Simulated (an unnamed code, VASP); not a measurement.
## Cross-check of TaSeO (2H-TaOSe monolayer) between VASP and the unnamed code

Wanted: the spread between two codes on one cell, functional and k mesh. The structure shown is the start of the unnamed-code relaxation below; VASP solves that cell, so the two are compared at the walk's first step.

Calculated with the unnamed code; plane waves, with VASP 6.6.1 beside it; PBE with D3(BJ).

## 1. The starting structure

The cell holds 3 atoms: 1 Se, 1 Ta and 1 O. Its edges and angles: a = 3.247 Å, b = 3.247 Å, c = 37.382 Å, α = 90.0°, β = 90.0°, γ = 120.0°. Vacuum lies along c.

## 2. The unnamed code: relaxation, PBE with D3(BJ)

The unnamed code runs on its PAW soft_1 files.

The two programs are compared at the cell with which this relaxation starts, whose forces are those of its first step.

input.yaml reads:

```yaml
crystal:
  lattice:
    - [3.24706, 0.0, 0.0]
    - [-1.62353, 2.8120364476, 0.0]
    - [0.0, 0.0, 37.3822861524]
  atoms:
    - { symbol: Se, position: [0.3333333333, 0.6666666667, 0.4574359078] }
    - { symbol: Ta, position: [0.0, 0.0, 0.5112574585], spin: 1.0 }
    - { symbol: O, position: [0.3333333333, 0.6666666667, 0.5425640922] }
  periodic: [true, true, false]
magnetization:
  spin_polarized: true
kpoints:
  mp_grid: { grid: [12, 12, 1] }
hamiltonian:
  xc: pbe
  dispersion: d3bj
  pseudopotentials: { kind: paw, paw: { folder: soft_1 } }
scf:
  occupations: { method: fermi_dirac, width: 0.05 }
  convergence: { dr2_threshold: 1.0e-09 }
relax:
  f_tol: 0.004
  max_steps: 90
  cell: {}
output:
  write_potential: true
  write_density: true
  volumetric_format: npy
```

Command:

```bash
$ dft run input.yaml --threads 2 --pin off --max-ram 3072MiB --backend cpu --events-out ev --progress --plain --runs-dir out
```

Numbers of over 12 decimals in the logs are rounded to 6 here.

What it wrote:

```text
Warning: relax.cell: scf.convergence.dr2_threshold = 1e-9 eV is looser than the 1.72639347293e-10 eV advised for a relaxation that steers and ends on the stress (1e-10 eV for each atom of the cell: 3, times the square of relax.cell.stress_2d_tol = 0.05 N/m over 13.2 Å (the atoms' height at the walk's start and 5 Å past either face), 3.793e-2 GPa, over a crystal's default 0.05). What an SCF threshold leaves in a stress goes as its square root, and in the free energy as the threshold itself, and one threshold admits the most on a small cell: [figures from the program's tests cut] Set scf.convergence.dr2_threshold to 1.72639347293e-10 eV or tighter. [rest of the remark cut]
Engine: dft, aarch64-unknown-linux-gnu
Pseudopotentials: kind: paw
Pseudopotential: Se, paw, valence charge 16, recommended cutoff 420 eV (normal), soft_1/Se.paw
Pseudopotential: Ta, paw, valence charge 13, recommended cutoff 420 eV (normal), soft_1/Ta.paw
Pseudopotential: O, paw, valence charge 6, recommended cutoff 420 eV (normal), soft_1/O.paw
Functional definition: PBE
  parameter kappa = 0.804
  parameter beta = 0.066725
  exchange = pbe_x(kappa = kappa, mu = beta*pi^2/3)
  correlation = pbe_c(beta = beta)
Crystal: 3 atoms, lattice volume = 341.332 Å³
Basis set: ecut = 420 eV, 6821 PW (Γ), exchange–correlation on 48×48×500 points (8 copies of the dense FFT grid, shifted against one another)
Bands: 22, of which v1, the nominal top of the filled ones, is band 18 counted from 1 (17 counted from 0)
Symmetry: 6 space group operations
Space group: P3m1 (ITA 156), of the structure as read, at distance tolerance 7.0e-5 Å
Magnetic group: BNS 156.49 (UNI 1279), of the structure as read, at distance tolerance 7.0e-5 Å
k-points: 19 of 144 (time reversal used)
Non-local potential: Se, projectors of the file, l = 0: 2, l = 1: 2, l = 2: 3, l = 3: 1
Non-local potential: Ta, projectors of the file, l = 0: 3, l = 1: 2, l = 2: 2, l = 3: 1
Non-local potential: O, projectors of the file, l = 0: 2, l = 1: 2, l = 2: 1
PAW form: soft (Blöchl's): semilocal exchange-correlation on the pseudo side does not see the compensation charge
PAW one-centre angular grid: Se, 590 points (default); XC on 64 Gauss nodes
PAW one-centre angular grid: Ta, 590 points (default); XC on 64 Gauss nodes
PAW one-centre angular grid: O, 110 points (default); XC on 64 Gauss nodes
Initial density: superposition of atomic densities (neutral atoms: chi_scale 0, normalization atom)
Starting moments: Σ|m| = 1 μB on 1 of 3 sites
Initial wavefunctions: pseudopotential atomic-orbital guess
Functional: x = pbe(κ = 0.804, μ = 0.219515), c = pbe(β = 0.066725)
SCF iter   1: F=—  HF=-15973.371132 eV  |F-HF|=—  |Δ(HF+E_count)|=         —  Δρ=2.19e-2 (↑2.19e-2 ↓2.01e-2)  dr2=8.18e0  dr2_m=2.99e-2  M=0.868 μB ∫|m|=0.878 μB  β_m=0.30  ethr=3.10e-3  ⟨swp⟩=14.7  Hψ=6358  notcnv=0
Mixer restart at iter 1: flushing history
preconditioner: auto → LDOS  [metal: Δε(μ)=0.079 eV  Ē_g=8.312 eV  σ=0.050 eV  W_gap=0.37  n_scr=22 (ndim 8)  ℏωp=7.8 eV  f_vac=0.813  D(μ)=1.74/eV (n_scr^D=10)]
spin=Collinear: LDOS preconditioning applied to the charge; magnetization (m = ρ↑ − ρ↓) channel mixes plain (no charge-response kernel on spin).
SCF iter   2: F=—  HF=-15972.295253 eV  |F-HF|=—  |Δ(HF+E_count)|=    1.08e0  Δρ=1.27e-2 (↑1.27e-2 ↓1.14e-2)  dr2=3.01e0  dr2_m=1.55e-2  M=0.846 μB ∫|m|=0.863 μB  β_m=0.50  ethr=3.10e-3  ⟨swp⟩=3.0  Hψ=1764  notcnv=0
SCF iter   3: F=—  HF=-15971.769402 eV  |F-HF|=—  |Δ(HF+E_count)|=   5.26e-1  Δρ=2.56e-3 (↑2.24e-3 ↓2.56e-3)  dr2=4.04e-2  dr2_m=3.25e-3  M=0.772 μB ∫|m|=0.798 μB  β_m=0.56  ethr=3.10e-3  ⟨swp⟩=3.5  Hψ=1804  notcnv=0  defer=1
SCF iter   4: F=—  HF=-15971.801170 eV  |F-HF|=—  |Δ(HF+E_count)|=         —  Δρ=1.29e-3 (↑1.29e-3 ↓1.29e-3)  dr2=1.62e-2  dr2_m=2.37e-3  M=0.743 μB ∫|m|=0.757 μB  β_m=0.56  ethr=1.15e-4  ⟨swp⟩=3.1  Hψ=2277  notcnv=0
SCF iter   5: F=—  HF=-15971.803619 eV  |F-HF|=—  |Δ(HF+E_count)|=   2.45e-3  Δρ=6.17e-4 (↑6.17e-4 ↓5.83e-4)  dr2=1.15e-3  dr2_m=7.42e-4  M=0.743 μB ∫|m|=0.756 μB  β_m=0.72  ethr=4.62e-5  ⟨swp⟩=3.3  Hψ=1515  notcnv=0
SCF iter   6: F=—  HF=-15971.805057 eV  |F-HF|=—  |Δ(HF+E_count)|=   1.44e-3  Δρ=2.53e-4 (↑2.53e-4 ↓2.04e-4)  dr2=2.32e-3  dr2_m=1.08e-4  M=0.744 μB ∫|m|=0.755 μB  β_m=0.72  ethr=3.28e-6  ⟨swp⟩=3.7  Hψ=1893  notcnv=0
[...]
SCF iter   5: F=—  HF=-15972.383150 eV  |F-HF|=—  |Δ(HF+E_count)|=   1.21e-7  Δρ=5.27e-7 (↑4.85e-7 ↓5.27e-7)  dr2=1.57e-9  dr2_m=4.04e-10  M=0.612 μB ∫|m|=0.620 μB  β_m=0.78  ethr=5.50e-11  ⟨swp⟩=3.3  Hψ=1680  notcnv=0
SCF iter   6: F=-15972.383150 eV  HF=-15972.383150 eV  |F-HF|=8.37e-9  |Δ(HF+E_count)|=   2.40e-8  Δρ=2.35e-7 (↑1.99e-7 ↓2.35e-7)  dr2=4.34e-10  dr2_m=9.83e-11  M=0.612 μB ∫|m|=0.620 μB  ethr=2.86e-12  ⟨swp⟩=9.1  Hψ=6686  notcnv=0
SCF 5 converged in 6 iterations: F = -15972.383150 eV  dr2 = 4.34e-10
relax step   5: F+E_penalty+E_count = -15972.38314998 eV  Δ(F+E_penalty+E_count) = -1.945e-5 eV  max|allowed force component| = 6.504e-4 eV/Å  Δτ_max = 0.0009 Å  P = -0.001 N/m  Ω = 330.131 Å³  energy of the carried Pulay correction = +1.669e-3 eV  fix = [c, alpha, beta]  reactions: c -0.000 N/m  (6 SCF iters, accepted)
Initial wavefunctions: pseudopotential atomic-orbital guess (no wavefunctions were taken with the density)
iter 1 solved again at ethr=1.01e-7 eV; its pass at ethr=3.10e-3 eV (dr2=3.54e-5 eV) is discarded
SCF iter   1: F=—  HF=-15972.381897 eV  |F-HF|=—  |Δ(HF+E_count)|=         —  Δρ=2.61e-5 (↑2.61e-5 ↓2.55e-5)  dr2=1.29e-6  dr2_m=2.11e-9  M=0.612 μB ∫|m|=0.620 μB  β_m=0.65  ethr=1.01e-7  ⟨swp⟩=6.7  Hψ=10550  notcnv=0
preconditioner: auto → LDOS  [metal: Δε(μ)=0.057 eV  Ē_g=10.095 eV  σ=0.050 eV  W_gap=0.27  n_scr=18 (ndim 8)  ℏωp=8.4 eV  f_vac=0.829  D(μ)=1.87/eV (n_scr^D=12)]
spin=Collinear: LDOS preconditioning applied to the charge; magnetization (m = ρ↑ − ρ↓) channel mixes plain (no charge-response kernel on spin).
SCF iter   2: F=—  HF=-15972.381783 eV  |F-HF|=—  |Δ(HF+E_count)|=   1.13e-4  Δρ=8.34e-6 (↑8.34e-6 ↓8.15e-6)  dr2=1.55e-7  dr2_m=4.27e-10  M=0.612 μB ∫|m|=0.620 μB  β_m=0.57  ethr=3.67e-9  ⟨swp⟩=3.1  Hψ=1674  notcnv=0
SCF iter   3: F=—  HF=-15972.381784 eV  |F-HF|=—  |Δ(HF+E_count)|=   3.34e-7  Δρ=2.40e-6 (↑2.40e-6 ↓2.37e-6)  dr2=2.14e-8  dr2_m=6.22e-11  M=0.612 μB ∫|m|=0.620 μB  β_m=0.69  ethr=4.42e-10  ⟨swp⟩=3.0  Hψ=1522  notcnv=0
SCF iter   4: F=—  HF=-15972.381784 eV  |F-HF|=—  |Δ(HF+E_count)|=   4.68e-8  Δρ=4.98e-7 (↑4.92e-7 ↓4.98e-7)  dr2=7.29e-9  dr2_m=2.39e-12  M=0.612 μB ∫|m|=0.620 μB  β_m=0.62  ethr=6.12e-11  ⟨swp⟩=3.3  Hψ=1614  notcnv=0
SCF iter   5: F=-15972.381784 eV  HF=-15972.381784 eV  |F-HF|=1.69e-8  |Δ(HF+E_count)|=   7.62e-9  Δρ=2.05e-7 (↑2.05e-7 ↓1.93e-7)  dr2=7.16e-10  dr2_m=1.37e-12  M=0.612 μB ∫|m|=0.620 μB  ethr=2.86e-12  ⟨swp⟩=14.3  Hψ=7582  notcnv=0
SCF 6 converged in 5 iterations: F = -15972.381784 eV  dr2 = 7.16e-10
  Residual-converged pass: ⟨swp⟩=1.2  Hψ=994  notcnv=0  max |occ|·‖R‖ = 7.0e-9 eV (tolerance 1.0e-8 eV)  dr2=7.16e-10  dr2_m=1.37e-12  dr2_onsite=2.79e-11  max |Δocc| = 5.6e-13
relax step   6: F+E_penalty+E_count = -15972.38178383 eV  Δ(F+E_penalty+E_count) = +1.366e-3 eV  max|allowed force component| = 4.969e-4 eV/Å  Δτ_max = 0.0000 Å  P = -0.032 N/m  Ω = 330.131 Å³  fix = [c, alpha, beta]  reactions: c -0.000 N/m  stress off target by 3.18e-2 N/m on what of the cell is left free  SCF on the basis re-selected at this cell (its energy is not comparable with the rows above)  (5 SCF iters)
basis re-selected at this cell: Δ(F+E_penalty+E_count) = +1.366e-3 eV, ΔP = -0.030 N/m vs the last step (what re-selecting the basis moved, of the pressure what is left beyond the Pulay correction that the steps carried, after the strain that the cell walked since its last selection, with what the two solves' SCF thresholds leave and, on support functions, any second-order correction that the steps lacked; it is no m [...]
WARN: The output density's exchange-correlation potential varies sharply where the density is thin. Do not read a vacuum level from v_tot or v_xc, or from such a field of the output density. On a cell that repeats whose density bears no net charge and no dipole along the vacuum's axis use v_es (v_loc + v_h of the components); under efield.dipole_correction with no amplitude use v_es + v_field, which holds any externa [...]
SCF converged after 5 iterations
Magnetization: 0.6117 μB (17.8059 up, 17.1941 down)
Absolute magnetization: 0.6197 μB (∫|ρ↑−ρ↓|, with the PAW one-centre terms)
Spin contamination: 0.0023 ħ² per cell (⟨S²⟩ above its minimum at these occupations)
Per-site moments (μB) at R_I (Å): [(0.016396, 1.066710), (0.183778, 0.870985), (0.069003, 0.870985)]
Free energy (F): -15972.381784 eV
Harris-Foulkes:  -15972.381784 eV  (|F-HF|=1.69e-8)
Internal energy: -15972.366341 eV  (E = F + TS)
E sigma→0 (E₀):  -15972.374062 eV
Entropy (-TS):   -0.015443 eV (-5.148 meV/atom)
Fermi energy:    -5.196242 eV
--- Per-component energies (eV) ---
  E_band       = -1118.725249
  E_kinetic    = 671.418726
  E_local      = -103095.489019  (includes V_loc(G=0)·N_el)
  E_nonlocal   = -312.982069
  E_hartree    = 51183.666262
  E_xc         = -478.002405
  E_vxc        = -415.443951  (∫ρ·V_xc dr)
  E_paw        = -10596.834458  (= ΣΔE_a)
  E_vpaw       = -333.563132  (= ΣTr[D̂ρ^β])
  E_aug_tail   = 0.000481  (compensation charges beyond the density's cutoff)
  E_ewald      = 46656.548754
  E_disp       = -0.692614  (pairwise vdW)
  E_smearing   = -0.015443  (= −TS)
  E_closure    = -0.000000  (closes the sum)
  Σ components = -15972.381784   (vs F -15972.381784, Δ=0.00e0)
--- Forces (eV/Å), atoms counted from 1 ---
  atom   1  Se     0.00000000    -0.00000000     0.00049716
  atom   2  Ta     0.00000000    -0.00000000    -0.00029329
  atom   3  O      0.00000000    -0.00000000    -0.00020299
  max |Σ_I F_I| component: 8.84e-7 eV/Å
--- 2D stress c σ (N/m, compression-positive) ---
       -0.031785       0.000000      -0.000000
        0.000000      -0.031785       0.000000
       -0.000000       0.000000      -0.000000
  P = ½ c Tr σ = -0.0318 N/m
--- Band table (eV; the first three rows and the last of 38) ---
  k-point 0 ↑: bands = [... 14 lower, -8.3455, -5.9715, -5.9715, -4.3105, -2.0503, -1.7439, -1.7439, -1.6984]
  k-point 1 ↑: bands = [... 14 lower, -8.2464, -6.3803, -6.0708, -4.3595, -2.2375, -2.0446, -1.8687, -1.4544]
  k-point 2 ↑: bands = [... 14 lower, -8.0961, -7.2606, -6.2784, -4.7880, -2.5470, -2.0177, -1.9603, -0.9969]
  k-point 18 ↓: bands = [... 14 lower, -9.7212, -9.0514, -7.3784, -5.0169, -2.7669, -1.4783, -0.2547, -0.1216]
  the weakly bound empty levels are not read free of the cell's end (no_gap_told)
--- Relaxed structure (5 steps of the walk, 5 accepted, 1 SCFs on fresh bases) ---
  F+E_penalty+E_count = -15972.38178383 eV   max|allowed force component| = 4.969e-4 eV/Å   (the final SCF, on the basis selected at the relaxed cell)
  cell:  # Å, volume = 330.1307 Å³
    - [3.193337, -1.9881570043585452e-18, 0]
    - [-1.596668, 2.765511, 0]
    - [0, 0, 37.3822861524]
  atoms:
    - { symbol: Se, position: [0.333333, 0.666667, 0.462237] }
    - { symbol: Ta, position: [-2.1857448267535483e-19, -3.7007434155248924e-17, 0.510744] }
    - { symbol: O, position: [0.333333, 0.666667, 0.538276] }
```

Elapsed: 96 s, on 2 threads of Arm Neoverse V1, shared host; peak memory 0.69 GiB.

[end of part 1 of 2]

[Lines on the potential files, build, host, timing and source positions are cut from VASP's logs without a mark.]

[Logs are printed without paths, hosts, clocks, repeated set-up lines and the standing remarks that a program may print on its own settings, such as how far it seeks lower states.]

[Hosts, paths, dates, database ids (printed as entryN), source tags and the programs' standing remarks are cut or masked in the printed files.]

[VASP runs that did not converge can be left out without a line of their own.]
